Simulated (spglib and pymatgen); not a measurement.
Space group Pbca (No. 61); a = 6.034 Å, b = 7.873 Å, c = 8.093 Å, α = β = γ = 90.00°

| atom | site | symmetry | x | y | z |
|---|---|---|---|---|---|
| Cd | 8c | 1 | 0.4534 | 0.3700 | 0.3620 |
| As | 8c | 1 | 0.1325 | 0.0651 | 0.0954 |

Q: Decompose the zone-centre vibrations into irreducible representations and say which are IR or Raman active.

A: Point group mmm, 16 atoms in the primitive cell, 48 modes. Γ = 6Ag + 6B1g + 6B2g + 6B3g + 6Au + 6B1u + 6B2u + 6B3u. Acoustic: B1u + B2u + B3u. IR active: 5B1u + 5B2u + 5B3u. Raman active: 6Ag + 6B1g + 6B2g + 6B3g. Silent: 6Au. (Labels as in phonopy's character tables, standard setting.)

The structure is the DFT-relaxed one (GGA, GGA+U or r2SCAN) of Materials Project entry mp-7373. (spglib and pymatgen; tolerance 0.01 Å.)
